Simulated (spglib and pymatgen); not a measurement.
# Eu₃Ga₅ in Cmcm

Space group Cmcm (No. 63); a = 4.5431 Å, b = 10.8777 Å, c = 15.1614 Å, α = β = γ = 90.00°

```json
[
 {"atom": "Eu", "site": "4c", "symmetry": "m2m", "x": "0.0000", "y": "0.3754", "z": "0.2500"},
 {"atom": "Eu", "site": "8f", "symmetry": "m..", "x": "0.0000", "y": "0.0913", "z": "0.1088"},
 {"atom": "Ga", "site": "4c", "symmetry": "m2m", "x": "0.0000", "y": "0.6706", "z": "0.2500"},
 {"atom": "Ga", "site": "8f", "symmetry": "m..", "x": "0.0000", "y": "0.3830", "z": "0.0328"},
 {"atom": "Ga", "site": "8f", "symmetry": "m..", "x": "0.0000", "y": "0.2060", "z": "0.5979"}
]
```

Q: Do the factor-group analysis of the Γ-point phonons.

A: Point group mmm, 16 atoms in the primitive cell, 48 modes. Γ = 8Ag + 5B1g + 3B2g + 8B3g + 3Au + 8B1u + 8B2u + 5B3u. Acoustic: B1u + B2u + B3u. IR active: 7B1u + 7B2u + 4B3u. Raman active: 8Ag + 5B1g + 3B2g + 8B3g. Silent: 3Au. (Labels as in phonopy's character tables, standard setting.)

Q: State what symmetry allows for the dielectric, piezoelectric and elastic tensors.

A: 
```
Property                                                                               Result
------------------------  -------------------------------------------------------------------
Point group                                                                               mmm
Centre of inversion                                                                       yes
Chiral (Sohncke) group                                                                     no
Spontaneous polarisation                                                            forbidden
Dielectric tensor                                       3 independent; non-zero ε11, ε22, ε33
Piezoelectric tensor                                                                 all zero
Elastic tensor            9 independent; non-zero C11, C12, C13, C22, C23, C33, C44, C55, C66
```

(Cartesian frame: a along x, b in the xy plane; Voigt indices.)

Coordinates from mp-1184542 of the Materials Project (computed, not measured). By spglib and pymatgen, symprec 0.01 Å.
